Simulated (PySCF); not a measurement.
C2H9NOSi2, SMILES C1[SiH2][Si@H](OC1)N.

The structure is a stationary point at PBE0-D3(BJ)/def2-SVP. The structure was generated by enumeration; whether it is a known compound was not checked. One conformer was computed; it need not be the lowest.

Two levels are set side by side: PBE/def2-TZVP (PySCF) and M06-2X/def2-TZVP (PySCF). Same geometry, gas phase. Differences are taken from unrounded values.

| quantity | M06-2X |
|---|---|
| orbital gap (eV) | 9.11 |
| highest occupied level (eV) | -8.32 |
| lowest empty level (eV) | 0.79 |
| dipole moment (D) | 0.98 |
| mean polarisability (bohr³) | 84.6 |

**Question.** What does PBE give, and how far is it from M06-2X? (The exact figures need the calculation; the answer reports its results.)

**Answer.** 
```json
[
 {"quantity": "orbital gap (eV)", "PBE": "5.15", "PBE minus M06-2X": "-3.97"},
 {"quantity": "highest occupied level (eV)", "PBE": "-5.91", "PBE minus M06-2X": "2.41"},
 {"quantity": "lowest empty level (eV)", "PBE": "-0.76", "PBE minus M06-2X": "-1.56"},
 {"quantity": "dipole moment (D)", "PBE": "1.13", "PBE minus M06-2X": "0.15"},
 {"quantity": "mean polarisability (bohr³)", "PBE": "89.6", "PBE minus M06-2X": "5.0"}
]
```

PBE's occupied levels lie high since its potential decays too fast outside the molecule; exact exchange lowers them and widens the gap. PBE's more diffuse valence density responds more strongly to a field. Differences between two approximate levels are no errors against the true value.

Rough cost on one machine, each run with all the roots and properties that it gave: M06-2X against PBE about 4 times.
